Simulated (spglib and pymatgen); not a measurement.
```cif
data_Bi14MoO24
_chemical_formula_sum 'Bi14 Mo1 O24'
_space_group_name_H-M_alt 'P1'
_space_group_IT_number 1
_space_group_name_Hall 'P 1'
_cell_length_a 8.71500
_cell_length_b 8.74164
_cell_length_c 10.54622
_cell_angle_alpha 65.767
_cell_angle_beta 65.737
_cell_angle_gamma 89.741
loop_
_space_group_symop_operation_xyz
  'x, y, z'
loop_
_atom_site_label
_atom_site_type_symbol
_atom_site_symmetry_multiplicity
_atom_site_Wyckoff_symbol
_atom_site_fract_x
_atom_site_fract_y
_atom_site_fract_z
_atom_site_occupancy
Bi1 Bi 1 a 0.87580 0.05480 0.65890 1
Bi2 Bi 1 a 0.94780 0.53030 0.33540 1
Bi3 Bi 1 a 0.65560 0.65650 0.68270 1
Bi4 Bi 1 a 0.73250 0.12700 0.32970 1
Bi5 Bi 1 a 0.79050 0.55140 0.99530 1
Bi6 Bi 1 a 0.47530 0.27740 0.65410 1
Bi7 Bi 1 a 0.54120 0.71870 0.33130 1
Bi8 Bi 1 a 0.55970 0.21050 0.99620 1
Bi9 Bi 1 a 0.28500 0.86830 0.65720 1
Bi10 Bi 1 a 0.34780 0.34000 0.31740 1
Bi11 Bi 1 a 0.44450 0.78220 0.00120 1
Bi12 Bi 1 a 0.06790 0.46770 0.65370 1
Bi13 Bi 1 a 0.13390 0.93830 0.33170 1
Bi14 Bi 1 a 0.21300 0.43910 0.00170 1
Mo1 Mo 1 a 0.01750 0.02600 0.96720 1
O1 O 1 a 0.80220 0.93730 0.03170 1
O2 O 1 a 0.00430 0.66660 0.49590 1
O3 O 1 a 0.76500 0.44950 0.84080 1
O4 O 1 a 0.70550 0.75350 0.84140 1
O5 O 1 a 0.82700 0.98960 0.50440 1
O6 O 1 a 0.89080 0.37100 0.23890 1
O7 O 1 a 0.62490 0.11790 0.75570 1
O8 O 1 a 0.67500 0.49380 0.50470 1
O9 O 1 a 0.45710 0.39410 0.84130 1
O10 O 1 a 0.40340 0.70120 0.84010 1
O11 O 1 a 0.51510 0.17930 0.48120 1
O12 O 1 a 0.50250 0.81350 0.50850 1
O13 O 1 a 0.61070 0.29620 0.15150 1
O14 O 1 a 0.54930 0.59490 0.15730 1
O15 O 1 a 0.12790 0.86910 0.04020 1
O16 O 1 a 0.33770 0.50050 0.48120 1
O17 O 1 a 0.38500 0.87700 0.23760 1
O18 O 1 a 0.12480 0.62230 0.75330 1
O19 O 1 a 0.11780 0.11460 0.76190 1
O20 O 1 a 0.18040 0.99810 0.48760 1
O21 O 1 a 0.30180 0.23470 0.15340 1
O22 O 1 a 0.24650 0.53970 0.16040 1
O23 O 1 a 0.00950 0.32730 0.49040 1
O24 O 1 a 0.02440 0.19200 0.02160 1
```

Problem. Which lines does a powder of this crystal give with Ag Kα radiation (λ = 0.560885 Å)?

Solution. Simulated powder pattern, Ag Kα, λ = 0.560885 Å (kinematic, ideal powder, no thermal factors, no anomalous dispersion; the 30 strongest lines at most, above 1 %, up to 2θ = 30°):

| 2θ (°) | I/Imax (%) | hkl |
|---|---|---|
| 9.92 | 51 | (120) |
| 9.99 | 50 | (-2 1 1) |
| 10.00 | 100 | (123)+(2 -1 2) |
| 11.23 | 33 | (003) |
| 11.66 | 52 | (312)+(-1 3 1) |
| 12.88 | 4.3 | (224)+(-2 2 2) |
| 16.16 | 17 | (3 1 -1)+(-3 3 1) |
| 16.18 | 16 | (1 -3 2) |
| 16.27 | 16 | (-1 3 4)+(3 -1 4) |
| 16.28 | 15 | (315)+(414) |
| 16.48 | 14 | (243) |
| 16.57 | 14 | (4 -2 1) |
| 18.74 | 9.6 | (1 2 -3) |
| 18.82 | 9.8 | (-2 1 4)+(153) |
| 18.84 | 9.6 | (2 -1 5) |
| 18.87 | 9.6 | (126)+(513) |
| 19.27 | 15 | (432)+(051) |
| 19.34 | 7.7 | (501)+(345) |
| 19.35 | 22 | (054)+(435) |
| 19.38 | 7.6 | (-3 4 2)+(-4 3 1) |
| 19.39 | 7.3 | (504) |
| 19.91 | 6.3 | (240) |
| 20.05 | 6.2 | (-4 2 2) |
| 20.07 | 12 | (4 -2 4)+(246) |
| 22.58 | 6.4 | (006) |
| 23.45 | 3.9 | (624) |
| 25.23 | 6.3 | (507)+(438) |
| 26.21 | 4.4 | (174)+(555) |
| 26.32 | 4.5 | (7 -1 3)+(5 -5 0) |
| 28.68 | 5.2 | (177)+(558) |

Structure: Materials Project mp-691119, relaxed with DFT. Worked out with spglib and pymatgen to 0.01 Å.
